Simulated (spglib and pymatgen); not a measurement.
```yaml
crystal:
  lattice:
    - [5.81018, 0.00000, 0.00000]
    - [-2.90509, 5.03176, 0.00000]
    - [0.00000, 0.00000, 3.73482]
  atoms:
    - { symbol: Ni, position: [0.74924, 0.74924, 0.00000] }
    - { symbol: Ni, position: [0.00000, 0.25076, 0.00000] }
    - { symbol: Ni, position: [0.25076, 0.00000, 0.00000] }
    - { symbol: Mo, position: [0.00000, 0.58618, 0.50000] }
    - { symbol: Mo, position: [0.58618, 0.00000, 0.50000] }
    - { symbol: Mo, position: [0.41382, 0.41382, 0.50000] }
    - { symbol: P, position: [0.00000, 0.00000, 0.50000] }
    - { symbol: P, position: [0.66667, 0.33333, 0.00000] }
    - { symbol: P, position: [0.33333, 0.66667, 0.00000] }
```

Problem. Compute the reciprocal basis b1, b2, b3 (a_i·b_j = 2π δ_ij).

Solution. rows in 1/Å:
```
1.0814  0.6244  0.0000
0.0000  1.2487  0.0000
0.0000  0.0000  1.6823
```

Zone volume 2.272 Å⁻³.

Problem. How many irreducible k-points remain of a Γ-centred 7×7×9 mesh, with time reversal?

Solution. 40 of 441.

Problem. Give a standard band path and its points in this reciprocal basis.

Solution. Several could match; the one computed here: the path of Hinuma et al. (seekpath, lattice type hP2): Γ–M, M–K, K–Γ, Γ–A, A–L, L–H, H–A, L–M, H–K.

```csv
point,k1,k2,k3
Γ,0.0000,0.0000,0.0000
M,0.5000,0.0000,0.0000
K,0.3333,0.3333,0.0000
A,0.0000,0.0000,0.5000
L,0.5000,0.0000,0.5000
H,0.3333,0.3333,0.5000
```

Coordinates from mp-7632 of the Materials Project (computed, not measured). Analysis: spglib and pymatgen, 0.01 Å.
